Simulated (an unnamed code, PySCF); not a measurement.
Reaction (SMILES): NC1CCCCC1 + 7 C (CH4) -> 6 CC (C2H6) [ethane] + CN (CH5N) [methanamine]
Structures are relaxed separately at B3LYP-D3(BJ)/def2-TZVP in the unnamed code, one conformer each, not searched for the lowest.
Geometry of the first species:
SMILES: NC1CCCCC1
```xyz
20

C     -1.8937     0.1557     0.0009
C     -1.2277    -1.2159     0.1234
C      0.1906    -1.0968     0.6822
C      1.0496    -0.1478    -0.1516
C      0.3808     1.2213    -0.2608
C     -1.0364     1.1162    -0.8253
N      2.3675    -0.0029     0.4704
H     -2.0382     0.5751     1.0027
H     -2.8870     0.0563    -0.4439
H     -1.8258    -1.8732     0.7590
H     -1.1913    -1.6875    -0.8651
H      0.6653    -2.0821     0.7260
H      0.1600    -0.7146     1.7075
H      1.1142    -0.5674    -1.1701
H      0.3554     1.6673     0.7386
H      0.9905     1.8811    -0.8861
H     -0.9907     0.7581    -1.8598
H     -1.4994     2.1052    -0.8593
H      2.9592     0.6063    -0.0837
H      2.8356    -0.9005     0.5292
```
Charge 0, spin multiplicity 1.

Wanted: bond separation energy (enthalpy at 298 K, with B3LYP-D3(BJ) rigid-rotor harmonic-oscillator terms from PySCF), in kcal/mol. Valence correlation only, unless marked. Spin-orbit coupling is left out. No relativistic terms. Basis-set limits of correlation are two-point, X^-3; Hartree-Fock from the larger set. [CCSD(T)-MP2]/basis is that difference in the basis named.

From measured enthalpies of formation at 298 K: 24.4 kcal/mol (NC1CCCCC1 -24.9, CRC Handbook; C (CH4) -17.8, ATcT 1.112; CC (C2H6) -20.0, ATcT 1.112; CN (CH5N) -5.0, ATcT 1.112). It holds spin-orbit effects, and any other conformers, which the calculations lack, and core correlation, which the frozen-core levels lack. This is an older compilation, not checked against later work.

| level | program | bond separation energy (kcal/mol) | error against measurement |
|---|---|---|---|
| r2SCAN/def2-TZVPD | unnamed code | 21.4 | -3.0 |
| CAM-B3LYP/def2-TZVPD | unnamed code | 17.3 | -7.1 |
| B2GP-PLYP/def2-TZVPD | unnamed code | 20.5 | -3.9 |
| MP2/6-31G | unnamed code | 24.1 | -0.3 |
| MP2/6-31G* | unnamed code | 24.6 | 0.2 |
| MP2/aug-cc-pVDZ | unnamed code | 26.2 | 1.8 |
| SCS-MP2/6-31G | unnamed code | 22.3 | -2.1 |
| SCS-MP2/cc-pVTZ | unnamed code | 22.2 | -2.2 |
| CCSD/aug-cc-pVTZ | unnamed code | 21.6 | -2.8 |
| RI-MP2/CBS(cc-pVTZ,cc-pVQZ)+[CCSD(T)-MP2]/cc-pVTZ | unnamed code | 23.3 | -1.1 |
